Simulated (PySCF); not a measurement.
Gas-phase reaction: (CH3)3SiCl + CCl2 → (CH3)3Si + CCl3

Energies from PySCF (xtb for GFN2), thermal terms from the rigid-rotor harmonic-oscillator model, ideal gas at 1 bar. † marks an energy on the PBE0/def2-TZVP geometry and frequencies; other levels use their own. CCSD(T) freezes the core. 6-31G* has spherical d functions here. Open shells (unrestricted): (CH3)3Si (multiplicity 2), CCl3 (multiplicity 2); the rest are closed-shell singlets. GFN2 has no spin-polarisation term. B3LYP is the form with VWN-RPA correlation. (CH3)3Si: computed as isolated molecules; such fragments, hydroxides, amides, oligomers or adducts are transient or little studied in the gas. CCSD(T) isn't extrapolated to the basis-set limit. The harmonic model lacks anharmonicity and excited electronic states, which grow with temperature; levels with a mode under 35 cm⁻¹ are left out. Internal rotation in (CH3)3SiCl, (CH3)3Si is treated as a harmonic vibration of one conformer, which makes the entropy rough. Warning, large T1 diagnostic: CCl2 (CCSD(T)/def2-SVP†).

```json
[
 {"level": "B3LYP/6-31G*", "ΔE electronic, kJ": "186", "ΔH°(298 K), kJ": "186", "ΔS°(298 K), J/K": "12", "ΔG°(800 K), kJ": "177"},
 {"level": "BLYP/def2-TZVP†", "ΔE electronic, kJ": "200", "ΔH°(298 K), kJ": "200", "ΔS°(298 K), J/K": "12", "ΔG°(800 K), kJ": "190"},
 {"level": "CCSD(T)/def2-SVP†", "ΔE electronic, kJ": "193", "ΔH°(298 K), kJ": "194", "ΔS°(298 K), J/K": "12", "ΔG°(800 K), kJ": "184"},
 {"level": "GFN2-xTB", "ΔE electronic, kJ": "206", "ΔH°(298 K), kJ": "206", "ΔS°(298 K), J/K": "7", "ΔG°(800 K), kJ": "200"},
 {"level": "M06-2X/def2-TZVP†", "ΔE electronic, kJ": "201", "ΔH°(298 K), kJ": "201", "ΔS°(298 K), J/K": "12", "ΔG°(800 K), kJ": "192"},
 {"level": "PBE/def2-SVP", "ΔE electronic, kJ": "172", "ΔH°(298 K), kJ": "171", "ΔS°(298 K), J/K": "12", "ΔG°(800 K), kJ": "162"},
 {"level": "PBE/def2-TZVP†", "ΔE electronic, kJ": "182", "ΔH°(298 K), kJ": "182", "ΔS°(298 K), J/K": "12", "ΔG°(800 K), kJ": "172"},
 {"level": "PBE0/def2-SVP†", "ΔE electronic, kJ": "166", "ΔH°(298 K), kJ": "166", "ΔS°(298 K), J/K": "12", "ΔG°(800 K), kJ": "156"},
 {"level": "LDA/def2-TZVP†", "ΔE electronic, kJ": "180", "ΔH°(298 K), kJ": "180", "ΔS°(298 K), J/K": "12", "ΔG°(800 K), kJ": "170"},
 {"level": "ωB97X-V/def2-TZVP†", "ΔE electronic, kJ": "203", "ΔH°(298 K), kJ": "203", "ΔS°(298 K), J/K": "12", "ΔG°(800 K), kJ": "194"}
]
```
ΔH° is lowest at PBE0/def2-SVP† and highest at GFN2-xTB. No reference value is set beside these.
